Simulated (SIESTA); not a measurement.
Worked example: relaxation of cell and atoms of CuI (F-43m, 2 atoms in the cell) in SIESTA.

Computed with GGA PBE, numerical atomic orbitals DZP, PseudoDojo PBE standard norm-conserving potentials (rewritten from UPF to PSML) (SIESTA).

```
CELL_PARAMETERS angstrom
      0.00000     3.02500     3.02500
      3.02500     0.00000     3.02500
      3.02500     3.02500     0.00000
ATOMIC_POSITIONS crystal
  Cu 0.00000 0.00000 0.00000
  I  0.25000 0.25000 0.25000
```

Reference input (self-consistent single point, DFT, GGA PBE, numerical atomic orbitals DZP, PseudoDojo PBE standard norm-conserving potentials (rewritten from UPF to PSML)): XC.functional = GGA; XC.authors = PBE; potentials = PseudoDojo PBE standard; PAO.BasisSize = DZP; PAO.EnergyShift = 0.005 Ry; MeshCutoff = 350 Ry; kgrid.MonkhorstPack = 5 5 5; OccupationFunction = FD; ElectronicTemperature = 10 meV; MaxSCFIterations = 150; SCF.Mixer.Method = Broyden; SCF.Mixer.Weight = 0.25. This run's input differs from it in these lines:

```diff
@@ -41,2 +41,7 @@
 Diag.ParallelOverK           true
+MD.TypeOfRun                 Broyden
+MD.Steps                     40
+MD.MaxForceTol               0.02 eV/Ang
+MD.VariableCell              true
+MD.MaxStressTol              0.05 GPa
 WriteForces                  true
```

Log, with long lists cut:

```
        iscf     Eharris(eV)        E_KS(eV)     FreeEng(eV)     dDmax    Ef(eV) dHmax(eV)
   scf:    1    -5415.430453    -5480.105593    -5480.107527  1.060960  0.423637 40.466089
   scf:    2    -5504.592423    -5509.371455    -5509.371455  1.472579 -2.952981  9.162612
   scf:    3    -5511.098637    -5510.359421    -5510.359421  0.194393 -2.321476  3.924597
   scf:    4    -5510.582140    -5510.595059    -5510.595059  0.171018 -1.829355  0.950629
   scf:    5    -5510.594218    -5510.594643    -5510.594643  0.003673 -1.866089  0.918545
   [... 8 lines left out ...]
   scf:   14    -5510.606144    -5510.606144    -5510.606144  0.000025 -1.996985  0.000243
   scf:   15    -5510.606144    -5510.606144    -5510.606144  0.000020 -1.997036  0.000183
   scf:   16    -5510.606144    -5510.606144    -5510.606144  0.000014 -1.997077  0.000140
   scf:   17    -5510.606144    -5510.606144    -5510.606144  0.000010 -1.997109  0.000106
SCF Convergence by DM+H criterion
max |DM_out - DM_in|         :     0.0000098778
max |H_out - H_in|      (eV) :     0.0001063462
SCF cycle converged after 17 iterations

Using DM_out to compute the final energy and forces

siesta: E_KS(eV) =            -5510.6061

siesta: E_KS - E_eggbox =     -5510.6061

siesta: Atomic forces (eV/Ang):
     1   -0.000093   -0.000093   -0.000093
     2    0.000104    0.000104    0.000104
   Tot    0.000011    0.000011    0.000011
   Max    0.000104
   Res    0.000098    sqrt( Sum f_i^2 / 3N )
   Max    0.000104    constrained

Stress tensor Voigt[x,y,z,yz,xz,xy] (kbar):      -18.17      -18.17      -18.17       -0.23       -0.23       -0.23
(Free)E + p*V (eV/cell)    -5509.9784
Target enthalpy (eV/cell)    -5510.6061

siesta: Stress tensor (static) (eV/Ang**3):
   [... lines left out ...]
siesta: Pressure (static):         18.16643564  kBar
siesta: Pressure (total):         18.16643564  kBar
No target stress found, assuming hydrostatic MD.TargetPressure.
Target stress (kBar)
outcell: Cell volume (Ang**3)        :     57.6169
        iscf     Eharris(eV)        E_KS(eV)     FreeEng(eV)     dDmax    Ef(eV) dHmax(eV)
siesta: Pressure (static):          0.38577466  kBar
siesta: Pressure (total):          0.38577466  kBar
outcell: Cell volume (Ang**3)        :     57.6169
siesta: FreeEng =     -5510.618714
   [... lines left out ...]
siesta:    -0.000241   -0.000085   -0.000085
siesta:    -0.000085   -0.000241   -0.000085
siesta:    -0.000085   -0.000085   -0.000241

siesta: Cell volume =         57.616854 Ang**3

siesta: Pressure (static):
siesta:                Solid            Molecule  Units
siesta:           0.00000262          0.00000271  Ry/Bohr**3
siesta:           0.00024078          0.00024875  eV/Ang**3
siesta:           0.38577466          0.39854557  kBar
```

The run converged. 

Summary of the result:
```
Quantity                                                                             Value
------------------------------------------------  ----------------------------------------
Free energy E − TS                                                           -5510.6187 eV
Top of the valence band (on the code's own zero)                                  -3.57 eV
Gap on the k-point mesh                                                            1.77 eV
Pressure                                                                          0.04 GPa
Largest force (vector length)                                                   0.002 eV/Å
Final cell                                        a = b = c = 4.3361 Å, α = β = γ = 59.98°
Final volume per atom                                                             28.81 Å³
Relaxation steps                                                                         4
```

The starting cell has typed, rounded lattice constants, without a prior relaxation at this level. Spin-orbit coupling is off. Values carry the incompleteness of an atom-centred basis.
